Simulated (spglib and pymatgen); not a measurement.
**Cs$_{2}$AlInF$_{6}$ in Fm-3m**

Space group Fm-3m (No. 225); a = b = c = 9.1655 Å, α = β = γ = 90.00°

```tsv
atom	site	symmetry	x	y	z
Cs	8c	-43m	0.2500	0.2500	0.2500
Al	4a	m-3m	0.0000	0.0000	0.0000
In	4b	m-3m	0.5000	0.5000	0.5000
F	24e	4m.m	0.0000	0.0000	0.2022
```

How many optical modes are there at Γ, of which symmetry, and which show in IR and Raman spectra?

Point group m-3m, 10 atoms in the primitive cell, 30 modes. Γ = A1g + Eg + T1g + 2T2g + 5T1u + T2u. Acoustic: T1u. IR active: 4T1u. Raman active: A1g + Eg + 2T2g. Silent: T1g + T2u. (Labels as in phonopy's character tables, standard setting.)

Structure: Materials Project mp-1112586, relaxed with DFT. Worked out with spglib and pymatgen to 0.01 Å.
